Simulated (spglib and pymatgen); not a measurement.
# CaC2 in P-1

Space group P-1 (No. 2); a = 3.8558 Å, b = 3.9725 Å, c = 7.2629 Å, α = 81.47°, β = 86.77°, γ = 62.41°

```json
[
 {"atom": "Ca", "site": "2i", "symmetry": "1", "x": "0.7744", "y": "0.0194", "z": "0.2475"},
 {"atom": "C", "site": "2i", "symmetry": "1", "x": "0.1315", "y": "0.4005", "z": "0.0602"},
 {"atom": "C", "site": "2i", "symmetry": "1", "x": "0.5518", "y": "0.3656", "z": "0.5660"}
]
```

Question: Do the factor-group analysis of the Γ-point phonons.

Answer: Point group -1, 6 atoms in the primitive cell, 18 modes. Γ = 9Ag + 9Au. Acoustic: 3Au. IR active: 6Au. Raman active: 9Ag. Silent: none. (Labels as in phonopy's character tables, standard setting.)

Coordinates from mp-642822 of the Materials Project (computed, not measured). Analysis: spglib and pymatgen, 0.01 Å.
